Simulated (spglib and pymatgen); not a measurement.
Space group C2/m (No. 12); a = 15.8739 Å, b = 6.3628 Å, c = 7.8866 Å, α = 90.00°, β = 90.57°, γ = 90.00°

```tsv
atom	site	symmetry	x	y	z
Rb	4i	m	0.2446	0.0000	0.4689
Na	4g	2	0.0000	0.2519	0.0000
Li	4i	m	0.3595	0.0000	0.1340
Li	8j	1	0.0694	0.2541	0.6265
Li	8j	1	0.1870	0.2579	0.1337
Li	4i	m	0.0668	0.0000	0.2826
Si	4i	m	0.3540	0.5000	0.1404
Si	4i	m	0.0707	0.5000	0.2917
O	8j	1	0.3048	0.2808	0.1955
O	8j	1	0.0992	0.2811	0.3906
O	4i	m	0.1304	0.0000	0.0673
O	4i	m	0.0530	0.0000	0.7611
O	4i	m	0.4678	0.0000	0.2559
O	4i	m	0.1165	0.5000	0.1031
```

Q: How many optical modes are there at Γ, of which symmetry, and which show in IR and Raman spectra?

A: Point group 2/m, 36 atoms in the primitive cell, 108 modes. Γ = 31Ag + 23Bg + 22Au + 32Bu. Acoustic: Au + 2Bu. IR active: 21Au + 30Bu. Raman active: 31Ag + 23Bg. Silent: none. (Labels as in phonopy's character tables, standard setting.)

Structure: Materials Project mp-560653, relaxed with DFT. By spglib and pymatgen, symprec 0.01 Å.
